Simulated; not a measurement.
We look at the energy of the reaction as written. Reaction: 2 Ta (bcc) + 1/2 N2 (gas) → cell A. The sign is products less reactants.

Cell A: a sheet of composition Ta2N laid out as a (111) plane of TaN (rock salt, Fm-3m), 3 atoms, hexagonal cell of 3.12 Å (8.4 Å²), symmetry P-3m1, 2.3 Å thick under 16 Å of vacuum, in-plane vectors held at the crystal's; planes from bottom to top: Ta | N | Ta; all atoms within 0.5 Å of the crystal's sites, so no reconstruction; a model cell; partly filled levels (a metallic host or states in the gap) with PBE; spin state with PBE: no moments, k-point mesh 11×11×1.
```yaml
crystal:
  lattice:
    - [3.12278, 0.00000, 0.00000]
    - [-1.56139, 2.70441, 0.00000]
    - [0.00000, 0.00000, 18.54974]
  atoms:
    - { symbol: Ta, position: [0.33333, 0.66667, 0.56229] }
    - { symbol: N, position: [0.00000, 0.00000, 0.50000] }
    - { symbol: Ta, position: [0.66667, 0.33333, 0.43771] }
```

Reference: Ta (bcc, Im-3m), 1 atom in the cell, k-point mesh 26×26×26 on the run's own vectors. Conventional cell: a = 3.321 Å, b = 3.321 Å, c = 3.321 Å, α = 90.00°, β = 90.00°, γ = 90.00°.

Reference: an isolated N2 molecule (singlet) in a box of 11 × 11 × 13 Å.

All numbers come from an electronic-structure code, plane waves with PAW, its PAW set soft_1, cutoff 420 eV, 500 eV for r2SCAN. The structures are at rest with PBE, within the held lattices; other levels are single points on them. Neutral cells; Fermi-Dirac smearing of at most 0.10 eV in the solids, energies taken to zero width. The lattices are those relaxed with PBE or held as stated, so at other levels the solids can be strained, which adds to the spread. A dispersion term (D3(BJ), or D4 for r2SCAN) was computed beside these levels and is taken off wherever the name lacks it. No zero-point or thermal terms. The runs are scalar-relativistic, without spin-orbit coupling. Cell A has symmetry P-3m1 and got no random move, so less symmetric positions, which may lie lower, weren't tried.

### Question
What is the computed value (r2SCAN)?

### Answer
0.57 eV, for 2 Ta (bcc) + 1/2 N2 (gas) → cell A.

### Question
List the value at the remaining levels and say how far they part.

### Answer
| Functional | value (eV) | less r2SCAN |
|---|---|---|
| PBE | 0.69 | 0.12 |

The levels span 0.12 eV, from r2SCAN (0.57) to PBE (0.69).
